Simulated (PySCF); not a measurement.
C₂H₆BBr. Atoms are numbered in the order given.

```xyz
10

B     -0.4315    -0.6158    -0.2060
H     -1.0121    -1.5905     0.2065
Br     0.2591     0.5560     1.1383
C     -0.2981    -0.2690    -1.7173
C     -0.3867    -1.4457    -2.6847
H      0.5894     0.3573    -1.9068
H     -1.1557     0.4196    -1.8844
H     -1.2979    -2.0396    -2.5144
H      0.4708    -2.1260    -2.5662
H     -0.3974    -1.1128    -3.7336
```
Charge 0, spin multiplicity 1.

The structure is a stationary point at PBE0-D3(BJ)/def2-SVP. The values are those of a single conformer.

All values below come from PBE/pcSseg-1 (PySCF).

GIAO shieldings, no solvent; atoms listed in one row are averaged. δ = σ(ref) − σ: ¹¹B against BF3 (σ = 83.9 ppm); ¹H against TMS (σ = 31.49 ppm); ¹³C against TMS (σ = 182.0 ppm), references at their B3LYP-D3(BJ)/def2-TZVP geometries, non-relativistic (without spin–orbit terms, shifts of atoms bonded to Cl or Br come out too high).

```
nucleus        atoms  count  δ (ppm)
-------  -----------  -----  -------
¹¹B               B1      1     75.2
¹H                H2      1     7.99
¹H                H6      1     2.34
¹H                H7      1     1.58
¹H       H8, H9, H10      3     1.55
¹³C               C4      1     35.8
¹³C               C5      1     13.8
```
